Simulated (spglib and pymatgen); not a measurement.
Film: Cs2SnF6, P-3m1 (No. 164), a = b = 6.3044 Å, c = 5.0040 Å, α = β = 90.00°, γ = 120.00°.

Substrate: Ge, Fd-3m, origin choice 1 (No. 227), a = b = c = 5.6749 Å, α = β = γ = 90.00°; face (111).

Q: How well do low-index faces of Cs2SnF6 match Ge (111)? Give a small common cell within about 3 % in length and 1 % in angle.

A: Several could match; the one computed here: lattice matching after Zur and McGill, cells up to 250 Å², about 3 % in length and 1 % in angle, strain as put on the film; geometry alone, chemistry at the interface ignored.

```
film face  film meshes  substrate meshes  area (Å²)  side 1 (Å)  side 2 (Å)  angle (°)  strain 1 (%)  strain 2 (%)
---------  -----------  ----------------  ---------  ----------  ----------  ---------  ------------  ------------
(001)                3                 7       97.6       10.62       10.62       60.0          -2.8          -2.8
(100)             none                 –          –           –           –          –             –             –
(110)             none                 –          –           –           –          –             –             –
(012)             none                 –          –           –           –          –             –             –
```

Ge: Coordinates from mp-32 of the Materials Project (computed, not measured).

The structure is the DFT-relaxed one (GGA, GGA+U or r2SCAN) of Materials Project entry mp-7297. Analysis: spglib and pymatgen, 0.01 Å.
